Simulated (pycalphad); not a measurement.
## Effect of Sn content in Al-Sn

Computed with pycalphad from the COST 507 light-alloy database (1999), at 1 atm. The data set is of 1999 and partly superseded. Phase fractions are per mole of atoms.

```json
[
 {"alloy": "Al-0.9Sn (at.%)", "liquidus (K)": "928", "first solid": "FCC_A1", "solidus (K)": "502", "phases at 380 K": "FCC_A1 0.99, BCT_A5 0.01"},
 {"alloy": "Al-2.69Sn (at.%)", "liquidus (K)": "918", "first solid": "FCC_A1", "solidus (K)": "502", "phases at 380 K": "FCC_A1 0.97, BCT_A5 0.03"},
 {"alloy": "Al-3.59Sn (at.%)", "liquidus (K)": "?", "first solid": "FCC_A1", "solidus (K)": "502", "phases at 380 K": "?"},
 {"alloy": "Al-7.18Sn (at.%)", "liquidus (K)": "897", "first solid": "FCC_A1", "solidus (K)": "502", "phases at 380 K": "FCC_A1 0.93, BCT_A5 0.07"},
 {"alloy": "Al-10.77Sn (at.%)", "liquidus (K)": "886", "first solid": "FCC_A1", "solidus (K)": "502", "phases at 380 K": "FCC_A1 0.89, BCT_A5 0.11"}
]
```

Question: Some entries are withheld; supply them.

Answer: 
- Al-3.59Sn (at.%), liquidus (K): 913
- Al-3.59Sn (at.%), phases at 380 K: FCC_A1 0.96, BCT_A5 0.04

FCC_A1 is fcc; BCT_A5 is bct (Sn).
